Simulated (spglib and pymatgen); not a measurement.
Space group P4/mbm (No. 127); a = 12.418 Å, b = 12.418 Å, c = 4.064 Å, α = 90.00°, β = 90.00°, γ = 90.00°

| atom | site | symmetry | x | y | z |
|---|---|---|---|---|---|
| Sc | 2a | 4/m.. | 0.0000 | 0.0000 | 0.0000 |
| Sc | 4h | m.2m | 0.1752 | 0.3248 | 0.5000 |
| Sc | 4h | m.2m | 0.3866 | 0.1134 | 0.5000 |
| Si | 4g | m.2m | 0.0659 | 0.4341 | 0.0000 |
| Si | 8i | m.. | 0.2011 | 0.1636 | 0.0000 |
| Si | 8j | m.. | 0.0028 | 0.1529 | 0.5000 |
| Rh | 8i | m.. | 0.0208 | 0.2460 | 0.0000 |

Primitive lattice vectors (Å):
```
12.4183   0.0000   0.0000
 0.0000  12.4183   0.0000
 0.0000   0.0000   4.0636
```

Compute the reciprocal basis b1, b2, b3 (a_i·b_j = 2π δ_ij).

rows in 1/Å:
```
0.5060  0.0000  0.0000
0.0000  0.5060  0.0000
0.0000  0.0000  1.5462
```

Zone volume 0.3958 Å⁻³.

How many irreducible k-points remain of a Γ-centred 4×4×11 mesh, with time reversal?

36 of 176.

Coordinates from mp-1196760 of the Materials Project (computed, not measured). (spglib and pymatgen; tolerance 0.01 Å.)
